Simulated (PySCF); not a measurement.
Gas-phase reaction: C₃H₆ (propylene) + 2 CH₃ → CH₃C(CH₃)₂CH₃

Method: PySCF energies plus ideal-gas RRHO corrections (1 bar). Table values come from the NASA 1993 polynomials. † marks an energy on the PBE0/def2-TZVP geometry and frequencies; other levels use their own. MP2 and CCSD(T) freeze the core. 6-31G* has spherical d functions here. Open shells (unrestricted): CH₃ (multiplicity 2); the rest are closed-shell singlets. MP2 isn't extrapolated to the basis-set limit; its ΔH°(298 K) is -510.9 kJ in def2-SVP and -503.1 kJ in def2-TZVPP. CCSD(T) isn't extrapolated to the basis-set limit. The harmonic model lacks anharmonicity and excited electronic states, which grow with temperature; levels with a mode under 35 cm⁻¹ are left out. Internal rotation in C₃H₆ (propylene), CH₃C(CH₃)₂CH₃ is treated as a harmonic vibration of one conformer, which makes the entropy rough. The table's entry may be an old estimate for CH₃C(CH₃)₂CH₃ (not checked at source).

log10 K (1 bar standard state):

```json
[
 {"T (K)": "600", "table": "23.5", "CCSD(T)/def2-SVP†": "23.8", "HF/6-31G*": "10.0", "MP2/def2-SVP†": "26.1", "PBE/def2-SVP": "24.4"},
 {"T (K)": "800", "table": "13.0", "CCSD(T)/def2-SVP†": "13.2", "HF/6-31G*": "2.7", "MP2/def2-SVP†": "15.0", "PBE/def2-SVP": "13.6"},
 {"T (K)": "1000", "table": "6.8", "CCSD(T)/def2-SVP†": "6.9", "HF/6-31G*": "-1.7", "MP2/def2-SVP†": "8.3", "PBE/def2-SVP": "7.2"},
 {"T (K)": "1200", "table": "2.8", "CCSD(T)/def2-SVP†": "2.8", "HF/6-31G*": "-4.6", "MP2/def2-SVP†": "3.9", "PBE/def2-SVP": "3.0"},
 {"T (K)": "2000", "table": "-5.0", "CCSD(T)/def2-SVP†": "-5.4", "HF/6-31G*": "-10.2", "MP2/def2-SVP†": "-4.7", "PBE/def2-SVP": "-5.3"}
]
```
Ten kJ in ΔG° is worth 0.87 decades in K at 600 K and 0.26 at 2000 K.
